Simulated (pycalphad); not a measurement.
Source of the numbers: pycalphad with the COST 507 light-alloy database (1999); pressure 1 atm. The database dates from 1999; later assessments differ in places, in temperatures and in the compounds included. Phase fractions are per mole of atoms. Kinetics are ignored, which matters at the lower temperatures.

Question: Give the equilibrium state of Al-0.5408Cu-0.05393Li (wt.%) at 460 K.

Answer: fcc, fraction 0.994, with 0.06 Cu, 0.04 Li wt.%; ALCULI_TB, fraction 0.006, with 54.8 Cu, 1.5 Li wt.%.

Question: Give the equilibrium state of Al-0.5408Cu-0.05393Li (wt.%) at 580 K.

Answer: fcc, fraction 1.000, with 0.53 Cu, 0.05 Li wt.%; ALCU_THETA, fraction 0.000, with 53.8 Cu, no Li wt.%.

Database names, with the compositions (at.%) that they take in these runs: ALCU_THETA: Al 67 Cu 33; ALCULI_TB: Al 60 Cu 32 Li 8. An entry "none" or "no" means that the model of the phase leaves that element out.
